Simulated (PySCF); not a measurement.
Zr(OH)4 (H₄O₄Zr), SMILES [OH][Zr]([OH])([OH])[OH], multiplicity 1.

Geometry optimised at PBE-D3(BJ)/def2-SVP. The spin state was assumed, not searched. The isomer is the one that the SMILES or the coordinates give; other isomers of the formula were not compared. The def2 effective core potentials stand for the cores of Zr; spin–orbit coupling is left out. Other conformers were not sampled.

Method: PySCF with PBE-D3(BJ)/def2-SVP.

Frequencies are harmonic and unscaled.

Modes within 1.5 cm⁻¹ of each other (mostly degenerate sets) share a row, with their intensities summed.

Computed harmonic wavenumbers and intensities:
```json
[
 {"mode": "1–3", "ν (cm⁻¹)": "108", "IR (km/mol)": "0.0", "moving atoms (share of kinetic energy)": "H 88 %, O 12 %"},
 {"mode": "4–6", "ν (cm⁻¹)": "163", "IR (km/mol)": "205.0", "moving atoms (share of kinetic energy)": "H 51 %, O 35 %, Zr 14 %"},
 {"mode": "7–8", "ν (cm⁻¹)": "168", "IR (km/mol)": "0.0", "moving atoms (share of kinetic energy)": "O 97 %"},
 {"mode": "9–10", "ν (cm⁻¹)": "218", "IR (km/mol)": "0.0", "moving atoms (share of kinetic energy)": "H 97 %"},
 {"mode": "11–13", "ν (cm⁻¹)": "254", "IR (km/mol)": "1111.2", "moving atoms (share of kinetic energy)": "H 48 %, O 46 %"},
 {"mode": "14", "ν (cm⁻¹)": "696", "IR (km/mol)": "0.0", "moving atoms (share of kinetic energy)": "O 94 %"},
 {"mode": "15–17", "ν (cm⁻¹)": "699", "IR (km/mol)": "604.1", "moving atoms (share of kinetic energy)": "O 73 %, Zr 23 %"},
 {"mode": "18–20", "ν (cm⁻¹)": "3892", "IR (km/mol)": "851.6", "moving atoms (share of kinetic energy)": "H 94 %"},
 {"mode": "21", "ν (cm⁻¹)": "3897", "IR (km/mol)": "0.0", "moving atoms (share of kinetic energy)": "H 94 %"}
]
```
